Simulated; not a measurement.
# TiSi₂ structure problem

This cell was written in a non-standard basis with a shifted origin.

```xyz
3
Lattice="3.1982 0.0000 -8.3967 1.5991 -1.5991 -4.1983 0.0000 3.1982 -8.3967" Properties=species:S:1:pos:R:3 pbc="T T T"
Si     2.4816     0.2987    -9.3183
Si     0.8825     1.8978    -8.0280
Ti     4.0807    -1.3005   -10.7723
```

Task: Find the space group, the conventional cell and the occupied Wyckoff positions.

Result: Tetragonal, point group 4/mmm, Pearson symbol tI6; the primitive cell holds 3 atoms. Sites, in one of the equivalent choices of origin:

Space group I4/mmm (No. 139); a = 3.1982 Å, b = 3.1982 Å, c = 8.3967 Å, α = 90.00°, β = 90.00°, γ = 90.00°

```tsv
atom	site	symmetry	x	y	z
Ti	2a	4/mmm	0.0000	0.0000	0.0000
Si	4e	4mm	0.0000	0.0000	0.3268
```

Relaxed structure: PBE, not spin-polarised, no dispersion term. These elements were put into this structure type; it need not be a real phase. By spglib and pymatgen, symprec 0.01 Å.
